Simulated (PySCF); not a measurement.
Gas-phase reaction: BF(OH)₂ → BOF + H₂O

Energies from PySCF (xtb for GFN2), thermal terms from the rigid-rotor harmonic-oscillator model, ideal gas at 1 bar. † marks an energy on the PBE0/def2-TZVP geometry and frequencies; other levels use their own. CCSD(T) freezes the core. 6-31G* has spherical d functions here. All species are closed-shell singlets. B3LYP is the form with VWN-RPA correlation. BF(OH)₂: computed as isolated molecules; such fragments, hydroxides, amides, oligomers or adducts are transient or little studied in the gas. CCSD(T) isn't extrapolated to the basis-set limit; its ΔH°(298 K) is 238.5 kJ in def2-SVP and 230.4 kJ in def2-TZVPP. The harmonic model lacks anharmonicity and excited electronic states, which grow with temperature; levels with a mode under 35 cm⁻¹ are left out. Internal rotation in BF(OH)₂ is treated as a harmonic vibration of one conformer, which makes the entropy rough.

ΔH° and ΔS° at 298 K: B3LYP/6-31G* 239 kJ, 138 J/K; CCSD(T)/def2-SVP† 239 kJ, 137 J/K; CCSD(T)/def2-TZVPP† 230 kJ, 137 J/K; GFN2-xTB 158 kJ, 138 J/K; HF/6-31G* 254 kJ, 138 J/K.

Problem. With the heat capacities included, give log10 K (1 bar) at 600, 800, 1200, 1800, 2000 K from B3LYP/6-31G*, CCSD(T)/def2-SVP†, CCSD(T)/def2-TZVPP†, GFN2-xTB, HF/6-31G*.

Solution. 
```csv
T (K),B3LYP/6-31G*,CCSD(T)/def2-SVP†,CCSD(T)/def2-TZVPP†,GFN2-xTB,HF/6-31G*
600,-13.5,-13.5,-12.8,-6.6,-14.8
800,-8.3,-8.4,-7.8,-3.2,-9.3
1200,-3.2,-3.3,-2.9,0.2,-3.8
1800,0.1,0.1,0.3,2.3,-0.3
2000,0.8,0.7,0.9,2.7,0.4
```
